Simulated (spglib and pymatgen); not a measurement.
**Eu(FeP$_{3}$)$_{4}$ in Im-3**

Space group Im-3 (No. 204); a = 7.7839 Å, b = 7.7839 Å, c = 7.7839 Å, α = 90.00°, β = 90.00°, γ = 90.00°

```
atom  site  symmetry       x       y       z
----  ----  --------  ------  ------  ------
Eu      2a      m-3.  0.0000  0.0000  0.0000
Fe      8c      .-3.  0.2500  0.2500  0.2500
P      24g       m..  0.0000  0.1495  0.3531
```

Task: Expand the sites to the full conventional cell.

Result: 34 atoms, in fractional coordinates:

```
atom       x       y       z
----  ------  ------  ------
Eu    0.0000  0.0000  0.0000
Eu    0.5000  0.5000  0.5000
Fe    0.2500  0.2500  0.2500
Fe    0.2500  0.2500  0.7500
Fe    0.2500  0.7500  0.2500
Fe    0.2500  0.7500  0.7500
Fe    0.7500  0.2500  0.2500
Fe    0.7500  0.2500  0.7500
Fe    0.7500  0.7500  0.2500
Fe    0.7500  0.7500  0.7500
P     0.0000  0.1495  0.3531
P     0.0000  0.1495  0.6469
P     0.0000  0.8505  0.3531
P     0.0000  0.8505  0.6469
P     0.1469  0.5000  0.3505
P     0.1469  0.5000  0.6495
P     0.1495  0.3531  0.0000
P     0.1495  0.6469  0.0000
P     0.3505  0.1469  0.5000
P     0.3505  0.8531  0.5000
P     0.3531  0.0000  0.1495
P     0.3531  0.0000  0.8505
P     0.5000  0.3505  0.1469
P     0.5000  0.3505  0.8531
P     0.5000  0.6495  0.1469
P     0.5000  0.6495  0.8531
P     0.6469  0.0000  0.1495
P     0.6469  0.0000  0.8505
P     0.6495  0.1469  0.5000
P     0.6495  0.8531  0.5000
P     0.8505  0.3531  0.0000
P     0.8505  0.6469  0.0000
P     0.8531  0.5000  0.3505
P     0.8531  0.5000  0.6495
```

The structure is the DFT-relaxed one (GGA, GGA+U or r2SCAN) of Materials Project entry mp-20856. By spglib and pymatgen, symprec 0.01 Å.
